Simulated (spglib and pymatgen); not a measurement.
```cif
data_Cu3HoO8Pb2Sr2
_chemical_formula_sum 'Sr2 Ho1 Cu3 Pb2 O8'
_space_group_name_H-M_alt 'P4/mmm'
_space_group_IT_number 123
_space_group_name_Hall '-P 4 2'
_cell_length_a 3.82898
_cell_length_b 3.82898
_cell_length_c 15.99151
_cell_angle_alpha 90.000
_cell_angle_beta 90.000
_cell_angle_gamma 90.000
loop_
_atom_site_label
_atom_site_type_symbol
_atom_site_symmetry_multiplicity
_atom_site_Wyckoff_symbol
_atom_site_fract_x
_atom_site_fract_y
_atom_site_fract_z
_atom_site_occupancy
Sr1 Sr 2 g 0.00000 0.00000 0.22072 1
Ho1 Ho 1 a 0.00000 0.00000 0.00000 1
Cu1 Cu 1 b 0.00000 0.00000 0.50000 1
Cu2 Cu 2 h 0.50000 0.50000 0.10330 1
Pb1 Pb 2 h 0.50000 0.50000 0.38746 1
O1 O 4 i 0.00000 0.50000 0.09038 1
O2 O 2 g 0.00000 0.00000 0.38351 1
O3 O 2 h 0.50000 0.50000 0.25073 1
```

Which lines does a powder of this crystal give with Mo Kα radiation (λ = 0.71073 Å)?

Simulated powder pattern, Mo Kα, λ = 0.71073 Å (kinematic, ideal powder, no thermal factors, no anomalous dispersion; the 30 strongest lines at most, above 1 %, up to 2θ = 45°):

| 2θ (°) | I/Imax (%) | hkl |
|---|---|---|
| 5.09 | 11 | (002) |
| 7.65 | 5.2 | (003) |
| 10.95 | 28 | (101) |
| 12.76 | 10 | (005) |
| 14.77 | 100 | (104) |
| 15.08 | 67 | (110) |
| 18.70 | 18 | (106) |
| 19.80 | 23 | (115) |
| 20.48 | 7.9 | (008) |
| 21.39 | 34 | (200) |
| 24.09 | 8.4 | (211) |
| 24.99 | 7.9 | (205) |
| 25.47 | 10 | (109) |
| 25.53 | 18 | (118) |
| 26.10 | 44 | (214) |
| 28.56 | 10 | (216) |
| 29.79 | 10 | (208) |
| 29.91 | 9.1 | (1 1 10) |
| 30.44 | 11 | (220) |
| 33.50 | 9.6 | (219) |
| 33.66 | 7.9 | (2 0 10) |
| 33.99 | 9.9 | (304) |
| 34.13 | 13 | (310) |
| 36.58 | 7.5 | (315) |
| 36.97 | 5.1 | (228) |
| 37.89 | 7.8 | (1 0 14) |
| 40.14 | 8.1 | (318) |
| 40.51 | 11 | (324) |
| 43.20 | 5.5 | (3 1 10) |
| 43.92 | 9.4 | (2 1 14) |

Structure: Materials Project mp-14824, relaxed with DFT. Worked out with spglib and pymatgen to 0.01 Å.
